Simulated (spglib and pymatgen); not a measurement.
Space group C2/c (No. 15); a = 11.658 Å, b = 6.321 Å, c = 11.883 Å, α = γ = 90.00°, β = 101.34°

```csv
atom,site,symmetry,x,y,z
K,4e,2,0.0000,0.0834,0.7500
W,4d,-1,0.2500,0.2500,0.5000
Cl,8f,1,0.0797,0.3986,0.3969
Cl,8f,1,0.2901,0.1045,0.3301
Cl,8f,1,0.1467,0.0568,0.0291
```

Decompose the zone-centre vibrations into irreducible representations and say which are IR or Raman active.

Point group 2/m, 16 atoms in the primitive cell, 48 modes. Γ = 10Ag + 11Bg + 13Au + 14Bu. Acoustic: Au + 2Bu. IR active: 12Au + 12Bu. Raman active: 10Ag + 11Bg. Silent: none. (Labels as in phonopy's character tables, standard setting.)

Can this crystal be polar, piezoelectric or chiral, and how many independent tensor components has it?


```
Quantity                                                                                                     Value
------------------------  ----------------------------------------------------------------------------------------
Point group                                                                                                    2/m
Centre of inversion                                                                                            yes
Chiral (Sohncke) group                                                                                          no
Spontaneous polarisation                                                                                 forbidden
Dielectric tensor                                                       4 independent; non-zero ε11, ε22, ε33, ε13
Piezoelectric tensor                                                                                      all zero
Elastic tensor            13 independent; non-zero C11, C12, C13, C15, C22, C23, C25, C33, C35, C44, C46, C55, C66
```

(Cartesian frame: b along y, a along x; Voigt indices.)

Coordinates from mp-1211264 of the Materials Project (computed, not measured). Worked out with spglib and pymatgen to 0.01 Å.
